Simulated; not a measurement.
**Si(1−x)Ge(x) (diamond type start): ordered cells across the composition range**

Aim: how do volume and zone-centre modes change with x in Si(1−x)Ge(x) (diamond type start)?

Program: an electronic-structure code. Level of theory: DFT PBEsol, scalar-relativistic, plane waves, PAW; PAW set soft_1. Results are calculated unless marked as measured.

This is a report of a sequence of runs, with most program output left out.

## Step 1: The structure

The structure is cubic, space group Fd-3m (No. 227). The conventional cell has a = 5.660 Å, b = 5.660 Å, c = 5.660 Å, α = 90.00°, β = 90.00°, γ = 90.00°. Nearest to Ge lie 4 Ge at 2.45 Å.

Structure file:

```cif
data_structure
_symmetry_space_group_name_H-M 'P 1'
_symmetry_Int_Tables_number 1
_cell_length_a 5.6600
_cell_length_b 5.6600
_cell_length_c 5.6600
_cell_angle_alpha 90.000
_cell_angle_beta 90.000
_cell_angle_gamma 90.000
_cell_volume 181.32
loop_
_atom_site_label
_atom_site_type_symbol
_atom_site_fract_x
_atom_site_fract_y
_atom_site_fract_z
_atom_site_occupancy
Ge1 Ge 0.00000 0.00000 0.00000 1
Ge2 Ge 0.50000 0.50000 0.00000 1
Ge3 Ge 0.50000 0.00000 0.50000 1
Ge4 Ge 0.00000 0.50000 0.50000 1
Ge5 Ge 0.25000 0.25000 0.25000 1
Ge6 Ge 0.75000 0.75000 0.25000 1
Ge7 Ge 0.75000 0.25000 0.75000 1
Ge8 Ge 0.25000 0.75000 0.75000 1
```

## Step 2: First relaxation: x = 1

The cell for x = 1 and its atoms are relaxed from a typed start.

File input.yaml:

```yaml
crystal:
  lattice:
    - [5.66, 0.0, 0.0]
    - [0.0, 5.66, 0.0]
    - [0.0, 0.0, 5.66]
  atoms:
    - { symbol: Ge, position: [0.0, 0.0, 0.0] }
    - { symbol: Ge, position: [0.5, 0.5, 0.0] }
    - { symbol: Ge, position: [0.5, 0.0, 0.5] }
    - { symbol: Ge, position: [0.0, 0.5, 0.5] }
    - { symbol: Ge, position: [0.25, 0.25, 0.25] }
    - { symbol: Ge, position: [0.75, 0.75, 0.25] }
    - { symbol: Ge, position: [0.75, 0.25, 0.75] }
    - { symbol: Ge, position: [0.25, 0.75, 0.75] }
kpoints:
  mp_grid: { grid: [6, 6, 6], shift: [0.5, 0.5, 0.5] }
hamiltonian:
  xc: pbesol
  pseudopotentials: { kind: paw, paw: { folder: soft_1 }, xc_functional: pbe }
scf:
  occupations: { method: gaussian, width: 0.02 }
output:
  forces: true
  stress: true
  eigenvalues: true
relax:
  adjacent_minimum: "off"
  f_tol: 0.004
  max_steps: 80
  cell: { stress_tol: 0.04 }
```

On the command line:

```console
$ dft run input.yaml --threads 8 --pin off --max-ram 16384MiB --backend cpu --events-out ev --progress --plain --runs-dir out
```

The job ended after 5.7 s (8 threads of Arm Neoverse V2, shared host; peak memory 0.83 GiB; 35 s of CPU time).

Step by step:

```csv
step,energy less that of the first step (eV),largest force component (eV/Å),pressure (GPa),volume (Å³)
1,0.0000,0.0000,0.55,181.32
2,-0.0022,0.0000,0.07,182.58
3,-0.0022,0.0000,0.00,182.76
4*,-0.0025,0.0000,0.00,182.76
```

Relaxation steps marked * repeat the geometry before them on a plane-wave basis chosen anew for their cell, so energy and pressure can jump there.

The run keeps the 192 symmetry operations that it works with, so distortions that break them were not tested.

```csv
"conventional cell, symmetrised",before,after,change
a (Å),5.660,5.675,+0.3 %
b (Å),5.660,5.675,+0.3 %
c (Å),5.660,5.675,+0.3 %
volume (Å³/atom),22.67,22.84,+0.8 %
```

This step gave:

```yaml
pressure: 0.001850 GPa
gap_on_the_k_mesh: 0.3141 eV
volume_per_atom: 22.84 Å³
```

The relaxation ends at 22.84 Å³/atom.

The cell grew by 0.8 % in volume.

## Step 3: A member of the series: x = 1

The relaxation for x = 1 is finished with tight tolerances.

input.yaml, the sections that differ from step 2:

```yaml
crystal:
  lattice:
    - [5.6749028432, 0.0, 0.0]
    - [0.0, 5.6749028432, 0.0]
    - [0.0, 0.0, 5.6749028432]
  atoms:
    - { symbol: Ge, position: [0.0, 0.0, 0.0] }
    - { symbol: Ge, position: [0.5, 0.5, 0.0] }
    - { symbol: Ge, position: [0.5, 0.0, 0.5] }
    - { symbol: Ge, position: [0.0, 0.5, 0.5] }
    - { symbol: Ge, position: [0.25, 0.25, 0.25] }
    - { symbol: Ge, position: [0.75, 0.75, 0.25] }
    - { symbol: Ge, position: [0.75, 0.25, 0.75] }
    - { symbol: Ge, position: [0.25, 0.75, 0.75] }
scf:
  occupations: { method: fixed }
relax:
  adjacent_minimum: "off"
  f_tol: 0.001
  max_steps: 60
  cell: { stress_tol: 0.01 }
# kpoints, hamiltonian, output: as in step 2
```

Wall time 3.5 s (8 threads); peak memory 0.82 GiB; 21 s of CPU time.

Little changed from the start: no atom moved by 0.005 Å and no cell edge by 0.1 %.

The forces vanish by symmetry.

## Step 4: Zone-centre modes of the member: x = 1

The zone-centre modes follow for x = 1. This cell is a multiple of the primitive cell of the parent lattice, whose zone-edge modes fold onto its centre.

input.yaml, as its differences from that of step 3:

```diff
@@ -22,9 +22,4 @@
 output:
-  forces: true
-  stress: true
   eigenvalues: true
-relax:
-  adjacent_minimum: "off"
-  f_tol: 0.001
-  max_steps: 60
-  cell: { stress_tol: 0.01 }
+phonons:
+  method: dfpt
```

Elapsed: 10 s, on 8 threads; peak memory 1.4 GiB; 68 s of CPU time.

Numbers from this step:

- sum-rule residual before enforcement: 4.37e-5 eV/Å²
- highest mode at the zone centre of this cell (no LO-TO term): 289.2 cm⁻¹
- lowest mode at the zone centre of this cell, translations apart: 71.5 cm⁻¹

Patterns of degenerate modes are one choice out of their space. Modes at Γ:

```csv
mode,frequency (cm⁻¹)
1,0.0
2,0.0
3,0.0
4,71.5
5,71.5
6,71.5
7,71.5
8,71.5
9,71.5
10,230.2
11,230.2
12,230.2
13,230.2
14,230.2
15,230.2
16,261.5
17,261.5
18,261.5
19,261.5
20,261.5
21,261.5
22,289.2
23,289.2
24,289.2
```

Displacements in mode 5 (71.5 cm⁻¹), the largest set to 1:
```
Ge1  0.00 -0.12  0.13
Ge2  0.53 -0.10 -0.13
Ge3 -0.53  0.12 -1.00
Ge4  0.00  0.10  1.00
Ge5 -0.55  0.83 -0.27
Ge6  0.33 -0.30  0.27
Ge7 -0.33 -0.83 -0.25
Ge8  0.55  0.30  0.25
```

Displacements in mode 23 (289.2 cm⁻¹), the largest set to 1:
```
Ge1 -1.00 -0.04 -0.01
Ge2 -1.00 -0.04 -0.01
Ge3 -1.00 -0.04 -0.01
Ge4 -1.00 -0.04 -0.01
Ge5  1.00  0.04  0.01
Ge6  1.00  0.04  0.01
Ge7  1.00  0.04  0.01
Ge8  1.00  0.04  0.01
```

With the three translations set apart, the lowest mode of the cell is real, 71.5 cm⁻¹, and the highest lies at 289.2 cm⁻¹.

## Step 5: First relaxation: x = 0.625

The cell for x = 0.625 and its atoms are relaxed from a typed start.

System of this step: Si3Ge5. The structure is orthorhombic, space group Cmm2 (No. 35). Conventional cell: a = 7.882 Å, b = 7.882 Å, c = 5.574 Å, α = 90.00°, β = 90.00°, γ = 90.00°. Si has 2 Ge at 2.41 Å and 2 Si at 2.41 Å nearest. Nearest to Si lie 3 Ge at 2.41 Å and 1 Si at 2.41 Å. Nearest to Ge lie 2 Ge at 2.41 Å and 2 Si at 2.41 Å. Nearest to Ge lie 2 Si at 2.41 Å and 2 Ge at 2.41 Å. Nearest to Ge lie 3 Ge at 2.41 Å and 1 Si at 2.41 Å. Farther neighbours are not listed.

File input.yaml:

```yaml
crystal:
  lattice:
    - [5.57375, 0.0, 0.0]
    - [0.0, 5.57375, 0.0]
    - [0.0, 0.0, 5.57375]
  atoms:
    - { symbol: Si, position: [0.0, 0.5, 0.5] }
    - { symbol: Si, position: [0.75, 0.25, 0.75] }
    - { symbol: Si, position: [0.25, 0.75, 0.75] }
    - { symbol: Ge, position: [0.0, 0.0, 0.0] }
    - { symbol: Ge, position: [0.5, 0.5, 0.0] }
    - { symbol: Ge, position: [0.5, 0.0, 0.5] }
    - { symbol: Ge, position: [0.25, 0.25, 0.25] }
    - { symbol: Ge, position: [0.75, 0.75, 0.25] }
kpoints:
  mp_grid: { grid: [6, 6, 6], shift: [0.5, 0.5, 0.5] }
hamiltonian:
  xc: pbesol
  pseudopotentials: { kind: paw, paw: { folder: soft_1 }, xc_functional: pbe }
scf:
  occupations: { method: gaussian, width: 0.02 }
output:
  forces: true
  stress: true
  eigenvalues: true
relax:
  adjacent_minimum: "off"
  f_tol: 0.004
  max_steps: 80
  cell: { stress_tol: 0.04 }
```

Elapsed: 25 s, on 8 threads; peak memory 0.78 GiB.

Relaxation path:

```csv
step,energy less that of the first step (eV),largest force component (eV/Å),pressure (GPa),volume (Å³)
1,0.0000,0.4978,0.06,173.16
2,-0.0522,0.0522,-0.05,173.28
3,-0.0528,0.0059,-0.02,173.19
4,-0.0528,0.0014,0.00,173.16
5*,-0.0528,0.0014,0.00,173.16
```

Relaxation steps marked * repeat the geometry before them on a plane-wave basis chosen anew for their cell, so energy and pressure can jump there.

Forces are held to the 4 operations that the run works with; a distortion that breaks them can't arise in this run.

```csv
"conventional cell, symmetrised",before,after,change
a (Å),7.882,7.881,-0.0 %
b (Å),7.882,7.885,+0.0 %
c (Å),5.574,5.573,-0.0 %
volume (Å³/atom),21.64,21.65,+0.0 %
```

The atoms that moved most (Å, as changes of fractional coordinates times the final cell):

```csv
atom,dx,dy,dz,length
Ge4,0.000,0.000,-0.033,0.033
Ge5,0.000,0.000,-0.033,0.033
Ge6,0.000,0.000,0.032,0.032
Si1,0.000,0.000,0.030,0.030
Ge7,-0.016,0.016,0.016,0.028
Ge8,0.016,-0.016,0.016,0.028
Si3,-0.015,-0.015,-0.015,0.026
Si2,0.015,0.015,-0.015,0.026
```

The relaxation ends at 21.65 Å³/atom.

## Step 6: A member of the series: x = 0.625

The relaxation for x = 0.625 is finished with tight tolerances.

input.yaml, the sections that differ from step 5:

```yaml
crystal:
  lattice:
    - [5.5739884435, -0.0016103022, 0.0]
    - [-0.0016103022, 5.5739884435, 0.0]
    - [0.0, 0.0, 5.573368445]
  atoms:
    - { symbol: Si, position: [0.0, 0.5, 0.5054419544] }
    - { symbol: Si, position: [0.7526791151, 0.2526791151, 0.747369663] }
    - { symbol: Si, position: [0.2473208849, 0.7473208849, 0.747369663] }
    - { symbol: Ge, position: [0.0, 0.0, -0.0058516784] }
    - { symbol: Ge, position: [0.5, 0.5, -0.0058516784] }
    - { symbol: Ge, position: [0.5, 0.0, 0.5057627223] }
    - { symbol: Ge, position: [0.247150944, 0.252849056, 0.2528796771] }
    - { symbol: Ge, position: [0.752849056, 0.747150944, 0.2528796771] }
scf:
  occupations: { method: fixed }
relax:
  adjacent_minimum: "off"
  f_tol: 0.001
  max_steps: 60
  cell: { stress_tol: 0.01 }
# kpoints, hamiltonian, output: as in step 5
```

It took 21 s on 8 threads; peak memory 0.76 GiB; 2.5 min of CPU time.

Little changed from the start: no atom moved by 0.005 Å and no cell edge by 0.1 %.

The largest force component left is 0.25 meV/Å.

## Step 7: Modes of this member: x = 0.625

The zone-centre modes follow for x = 0.625. This cell is a multiple of the primitive cell of the parent lattice, whose zone-edge modes fold onto its centre.

input.yaml, the sections that differ from step 6:

```yaml
crystal:
  lattice:
    - [5.5739332644, -0.0021034134, 0.0]
    - [-0.0021034134, 5.5739332644, 0.0]
    - [0.0, 0.0, 5.5732226922]
  atoms:
    - { symbol: Si, position: [0.0, 0.5, 0.505437577] }
    - { symbol: Si, position: [0.7526844631, 0.2526844631, 0.7473814138] }
    - { symbol: Si, position: [0.2473155369, 0.7473155369, 0.7473814138] }
    - { symbol: Ge, position: [0.0, 0.0, -0.005877652] }
    - { symbol: Ge, position: [0.5, 0.5, -0.005877652] }
    - { symbol: Ge, position: [0.5, 0.0, 0.5057470188] }
    - { symbol: Ge, position: [0.2471455767, 0.2528544233, 0.2529039404] }
    - { symbol: Ge, position: [0.7528544233, 0.7471455767, 0.2529039404] }
output:
  eigenvalues: true
phonons:
  method: dfpt
# kpoints, hamiltonian, scf: as in step 6
# relax: removed
```

The job ended after 3.5 min (8 threads; peak memory 3.1 GiB).

Without the LO-TO term. Patterns of degenerate modes are one choice out of their space. Modes at Γ, with each element's share of the kinetic energy:

```csv
mode,frequency (cm⁻¹),Si %,Ge %
1,0.0,19,81
2,0.0,19,81
3,0.0,19,81
4,74.3,5,95
5,81.6,9,91
6,87.5,22,78
7,91.5,19,81
8,95.4,26,74
9,111.0,51,49
10,245.6,1,99
11,248.1,3,97
12,255.9,2,98
13,264.0,5,95
14,267.5,30,70
15,273.9,1,99
16,278.7,5,95
17,309.3,66,34
18,366.8,77,23
19,370.5,75,25
20,378.7,89,11
21,384.8,87,13
22,402.7,77,23
23,440.0,96,4
24,456.9,98,2
```

With the three translations set apart, the lowest mode of the cell is real, 74.3 cm⁻¹, and the highest lies at 456.9 cm⁻¹.

For the highest mode at the zone centre of this cell (no LO-TO term), step 4 gave 289 cm⁻¹; this run, with Si3Ge5 and x 0.625, gives 457 cm⁻¹ (+58 %).

## Step 8: First relaxation: x = 0.125

The cell for x = 0.125 and its atoms are relaxed from a typed start.

System of this step: Si7Ge. Symmetry: P-43m, No. 215, cubic system. The conventional cell has a = 5.459 Å, b = 5.459 Å, c = 5.459 Å, α = 90.00°, β = 90.00°, γ = 90.00°. Si has 4 Si at 2.36 Å nearest. Si has 3 Si at 2.36 Å and 1 Ge at 2.36 Å nearest. Nearest to Ge lie 4 Si at 2.36 Å. Farther neighbours are not listed.

File input.yaml:

```yaml
crystal:
  lattice:
    - [5.45875, 0.0, 0.0]
    - [0.0, 5.45875, 0.0]
    - [0.0, 0.0, 5.45875]
  atoms:
    - { symbol: Si, position: [0.5, 0.5, 0.0] }
    - { symbol: Si, position: [0.5, 0.0, 0.5] }
    - { symbol: Si, position: [0.0, 0.5, 0.5] }
    - { symbol: Si, position: [0.25, 0.25, 0.25] }
    - { symbol: Si, position: [0.75, 0.75, 0.25] }
    - { symbol: Si, position: [0.75, 0.25, 0.75] }
    - { symbol: Si, position: [0.25, 0.75, 0.75] }
    - { symbol: Ge, position: [0.0, 0.0, 0.0] }
kpoints:
  mp_grid: { grid: [6, 6, 6], shift: [0.5, 0.5, 0.5] }
hamiltonian:
  xc: pbesol
  pseudopotentials: { kind: paw, paw: { folder: soft_1 }, xc_functional: pbe }
scf:
  occupations: { method: gaussian, width: 0.02 }
output:
  forces: true
  stress: true
  eigenvalues: true
relax:
  adjacent_minimum: "off"
  f_tol: 0.004
  max_steps: 80
  cell: { stress_tol: 0.04 }
```

Wall time 3.5 s (8 threads); peak memory 0.5 GiB; 20 s of CPU time.

Relaxation path:

```csv
step,energy less that of the first step (eV),largest force component (eV/Å),pressure (GPa),volume (Å³)
1,0.0000,0.2388,0.02,162.66
2,-0.0201,0.0019,-0.01,162.70
3*,-0.0201,0.0018,-0.01,162.70
```

Relaxation steps marked * repeat the geometry before them on a plane-wave basis chosen anew for their cell, so energy and pressure can jump there.

The run keeps the 24 symmetry operations that it works with, so distortions that break them were not tested.

```csv
"conventional cell, symmetrised",before,after,change
a (Å),5.459,5.459,+0.0 %
b (Å),5.459,5.459,+0.0 %
c (Å),5.459,5.459,+0.0 %
volume (Å³/atom),20.33,20.34,+0.0 %
```

The atoms that moved most (Å, as changes of fractional coordinates times the final cell):

```csv
atom,dx,dy,dz,length
Si5,-0.014,-0.014,0.014,0.025
Si6,-0.014,0.014,-0.014,0.025
Si7,0.014,-0.014,-0.014,0.025
Si4,0.014,0.014,0.014,0.025
```

The relaxation ends at 20.34 Å³/atom.

The cell grew by 0.0 % in volume. From the first step to the last the energy fell by 0.020 eV, across changes of basis, and the largest move was 0.025 Å (Si5 and 3 other atoms alike).

## Step 9: A member of the series: x = 0.125

The relaxation for x = 0.125 is finished with tight tolerances.

input.yaml, the sections that differ from step 8:

```yaml
crystal:
  lattice:
    - [5.459153629, 0.0, 0.0]
    - [0.0, 5.459153629, 0.0]
    - [0.0, 0.0, 5.459153629]
  atoms:
    - { symbol: Si, position: [0.5, 0.5, 0.0] }
    - { symbol: Si, position: [0.5, 0.0, 0.5] }
    - { symbol: Si, position: [0.0, 0.5, 0.5] }
    - { symbol: Si, position: [0.2526156647, 0.2526156647, 0.2526156647] }
    - { symbol: Si, position: [0.7473843353, 0.7473843353, 0.2526156647] }
    - { symbol: Si, position: [0.7473843353, 0.2526156647, 0.7473843353] }
    - { symbol: Si, position: [0.2526156647, 0.7473843353, 0.7473843353] }
    - { symbol: Ge, position: [0.0, 0.0, 0.0] }
scf:
  occupations: { method: fixed }
relax:
  adjacent_minimum: "off"
  f_tol: 0.001
  max_steps: 60
  cell: { stress_tol: 0.01 }
# kpoints, hamiltonian, output: as in step 8
```

The job ended after 3.5 s (8 threads; peak memory 0.51 GiB; 20 s of CPU time).

Little changed from the start: no atom moved by 0.005 Å and no cell edge by 0.1 %.

The largest force component left is 0.11 meV/Å.

## Step 10: Zone-centre modes of the member: x = 0.125

The zone-centre modes follow for x = 0.125. This cell is a multiple of the primitive cell of the parent lattice, whose zone-edge modes fold onto its centre.

input.yaml, the sections that differ from step 9:

```yaml
crystal:
  lattice:
    - [5.4589576355, 0.0, 0.0]
    - [0.0, 5.4589576355, 0.0]
    - [0.0, 0.0, 5.4589576355]
  atoms:
    - { symbol: Si, position: [0.5, 0.5, 0.0] }
    - { symbol: Si, position: [0.5, 0.0, 0.5] }
    - { symbol: Si, position: [0.0, 0.5, 0.5] }
    - { symbol: Si, position: [0.2525939509, 0.2525939509, 0.2525939509] }
    - { symbol: Si, position: [0.7474060491, 0.7474060491, 0.2525939509] }
    - { symbol: Si, position: [0.7474060491, 0.2525939509, 0.7474060491] }
    - { symbol: Si, position: [0.2525939509, 0.7474060491, 0.7474060491] }
    - { symbol: Ge, position: [0.0, 0.0, 0.0] }
output:
  eigenvalues: true
phonons:
  method: dfpt
# kpoints, hamiltonian, scf: as in step 9
# relax: removed
```

Run time: 35 s. Hardware: 8 threads; peak memory 1.9 GiB.

Without the LO-TO term. Patterns of degenerate modes are one choice out of their space. The modes at Γ (shares of kinetic energy by element, %):

```csv
mode,frequency (cm⁻¹),Si %,Ge %
1,0.0,73,27
2,0.0,73,27
3,0.0,73,27
4,111.5,62,38
5,111.5,62,38
6,111.5,62,38
7,137.8,100,0
8,137.8,100,0
9,137.8,100,0
10,336.3,68,32
11,336.3,68,32
12,336.3,68,32
13,398.6,100,0
14,403.7,100,0
15,403.7,100,0
16,432.9,98,2
17,432.9,98,2
18,432.9,98,2
19,452.6,100,0
20,452.6,100,0
21,452.6,100,0
22,497.6,99,1
23,497.6,99,1
24,497.6,99,1
```

With the three translations set apart, the lowest mode of the cell is real, 112 cm⁻¹, and the highest lies at 497.6 cm⁻¹.

For the highest mode at the zone centre of this cell (no LO-TO term), step 4 gave 289 cm⁻¹; this run, with Si7Ge and x 0.125, gives 498 cm⁻¹ (+72 %).

## Step 11: All members side by side

The members are set side by side, also those not shown above.

One ordering for each x. Cells along the composition range:

```csv
x,space group,volume (Å³/atom),first cell vector (Å),third cell vector (Å)
0.125,P-43m,20.34,5.459,5.459
0.25,R-3m,20.64,5.486,5.486
0.375,Cmm2,20.95,5.514,5.513
0.5,Pmma,21.29,5.544,5.542
0.625,Cmm2,21.64,5.574,5.573
0.75,R-3m,22.02,5.606,5.606
0.875,P-43m,22.42,5.639,5.639
1,Fd-3m,22.84,5.675,5.675
```

Levels at the zone centre of the cell, translations apart; modes folded in from the zone edge are among them, so a column need not follow one mode. Zone-centre values along the composition range:

```csv
x,lowest level (cm⁻¹),highest level (cm⁻¹)
0.125,111.5,497.6
0.25,97.74,493.6
0.375,85.52,482.9
0.5,80.88,479.2
0.625,74.31,456.9
0.75,71.37,444
0.875,71.56,377.4
1,71.5,289.2
```

## Step 12: What came out

```
members                                  : 8
highest level (no LO-TO term), x = 0.125 : 497.6 cm⁻¹
highest level (no LO-TO term), x = 1     : 289.2 cm⁻¹
```

The volume goes from 20.34 Å³/atom at x = 0.125 to 22.84 at x = 1. An end member is missing, so no mixing energy is given. A cell of 8 atoms repeats one ordering, while a real alloy is disordered, so its lines broaden and gaps and mixing energies differ. These are harmonic frequencies at zero temperature: anharmonic shifts, linewidths and thermal expansion are left out. The PAW files were made for PBE; the program adapts parts of them to the functional of the run, but their partial waves stay those of PBE, an approximation that was not tested in this session. The k mesh is shifted off Γ, so the gap on the mesh misses a band edge that lies there.

[Logs are printed without paths, hosts, clocks, repeated set-up lines and the standing remarks that a program may print on its own settings, such as how far it seeks lower states.]

[Hosts, paths, dates, database ids (printed as entryN), source tags and the programs' standing remarks are cut or masked in the printed files.]
